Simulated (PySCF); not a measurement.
Gas-phase reaction: NH₃ + 2 HCN + CH₄ = 3 CH₂NH

Method: PySCF energies plus ideal-gas RRHO corrections (1 bar). † marks an energy on the PBE0/def2-TZVP geometry and frequencies; other levels use their own. MP2 freezes the core. All species are closed-shell singlets. CH₂NH: computed as isolated molecules; such fragments, hydroxides, amides, oligomers or adducts are transient or little studied in the gas. MP2 isn't extrapolated to the basis-set limit.

r2SCAN/def2-TZVP† gives ΔH°(298 K) = 100 kJ.

### Question
What do PBE0/def2-TZVP, PBE/def2-TZVP†, MP2/def2-SVP† give?

### Answer
PBE0/def2-TZVP: 86 kJ; PBE/def2-TZVP†: 88 kJ; MP2/def2-SVP†: 153 kJ. For scale, ΔH°(298 K) is 100 kJ at this level, 111 kJ at ωB97M-V/def2-TZVP†, and runs from 11 to 155 kJ over the 20 levels computed.
